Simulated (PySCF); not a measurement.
Gas-phase reaction: 2 GaH3 + 3 F2 = 2 GaF3 + 3 H2

Method: PySCF energies plus ideal-gas RRHO corrections (1 bar). † marks an energy on the PBE0/def2-TZVP geometry and frequencies. All species are closed-shell singlets. Ga: all electrons, no relativistic terms. GaH3: computed as isolated molecules; such fragments, hydroxides, amides, oligomers or adducts are transient or little studied in the gas.

PBE0/def2-QZVP† gives ΔH°(298 K) = -2013 kJ.

**Question.** What do PBE/def2-TZVP†, BLYP/def2-TZVP†, ωB97M-V/def2-TZVP† give?

**Answer.** PBE/def2-TZVP†: -1929 kJ; BLYP/def2-TZVP†: -1943 kJ; ωB97M-V/def2-TZVP†: -2015 kJ. For scale, ΔH°(298 K) is -2013 kJ at this level, -2015 kJ at ωB97M-V/def2-TZVP†, and runs from -2178 to -1849 kJ over the 20 levels computed.
